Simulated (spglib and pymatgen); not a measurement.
Space group P6/mmm (No. 191); a = b = 5.3747 Å, c = 8.7136 Å, α = β = 90.00°, γ = 120.00°

```csv
atom,site,symmetry,x,y,z
Dy,1a,6/mmm,0.0000,0.0000,0.0000
Mn,6i,2mm,0.5000,0.5000,0.2322
Sn,2d,-6m2,0.3333,0.6667,0.5000
Sn,2e,6mm,0.0000,0.0000,0.3343
Ge,2c,-6m2,0.3333,0.6667,0.0000
```

All Sn atoms are moved by 0.15 Å along [110], the rest is kept.

Question: Give the symmetry of the changed crystal and its independent sites.

Answer: Orthorhombic, point group mm2 (order 4, from 24), Pearson symbol oS26. Geometry alone; nothing is said of energy. Sites in one of the equivalent settings:

Space group Amm2 (No. 38); a = 8.7136 Å, b = 9.3092 Å, c = 5.3747 Å, α = β = γ = 90.00°

```
atom  site  symmetry       x       y       z
----  ----  --------  ------  ------  ------
Dy      2a       mm2  0.0000  0.0000  0.0000
Mn      8f         1  0.2322  0.2500  0.2500
Mn      4c       .m.  0.2322  0.0000  0.5000
Sn      4e       m..  0.5000  0.3333  0.0279
Sn      4c       .m.  0.3343  0.0000  0.0279
Ge      4d       m..  0.0000  0.3333  0.0000
```

Coordinates from mp-1213165 of the Materials Project (computed, not measured). By spglib and pymatgen, symprec 0.01 Å.
